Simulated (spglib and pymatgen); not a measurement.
```
CELL_PARAMETERS angstrom
      3.37066     0.00000     0.00000
      0.00000     3.37066     0.00000
      0.00000     0.00000     3.37066
ATOMIC_POSITIONS crystal
  Be 0.00000 0.50000 0.50000
  Be 0.50000 0.00000 0.50000
  Be 0.50000 0.50000 0.00000
  Tc 0.00000 0.00000 0.00000
```

### Question
Give it as an XYZ file.

### Answer

```xyz
4
Lattice="3.3707 0.0000 0.0000 0.0000 3.3707 0.0000 0.0000 0.0000 3.3707" Properties=species:S:1:pos:R:3 pbc="T T T"
Be     0.0000     1.6853     1.6853
Be     1.6853     0.0000     1.6853
Be     1.6853     1.6853     0.0000
Tc     0.0000     0.0000     0.0000
```

Coordinates from mp-977552 of the Materials Project (computed, not measured). Worked out with spglib and pymatgen to 0.01 Å.
